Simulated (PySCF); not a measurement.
Gas-phase reaction: Sn2O2 + 4 Cl2 → 2 SnCl4 + 2 O

Energies from PySCF, thermal terms from the rigid-rotor harmonic-oscillator model, ideal gas at 1 bar. † marks an energy on the PBE0/def2-TZVP geometry and frequencies; other levels use their own. CCSD(T) freezes the core. Open shells (unrestricted): O (multiplicity 3); the rest are closed-shell singlets. Spin-orbit splitting is ignored; it lowers the true energy and changes the entropy of O. B3LYP is the form with VWN-RPA correlation. Sn: scalar-relativistic def2 core potential, no spin-orbit coupling. Sn2O2: computed as isolated molecules; such fragments, hydroxides, amides, oligomers or adducts are transient or little studied in the gas. CCSD(T) isn't extrapolated to the basis-set limit. Warning, large T1 diagnostic: Sn2O2 (CCSD(T)/def2-TZVPP†).

PBE0/def2-QZVP† gives ΔH°(298 K) = -244 kJ.

Problem. What do CCSD(T)/def2-TZVPP†, PBE0/def2-TZVP, B3LYP/def2-TZVP† give?

Solution. CCSD(T)/def2-TZVPP†: -287 kJ; PBE0/def2-TZVP: -259 kJ; B3LYP/def2-TZVP†: -184 kJ. For scale, ΔH°(298 K) is -244 kJ at this level, -252 kJ at ωB97M-V/def2-TZVP†, and runs from -814 to 770 kJ over the 18 levels computed.
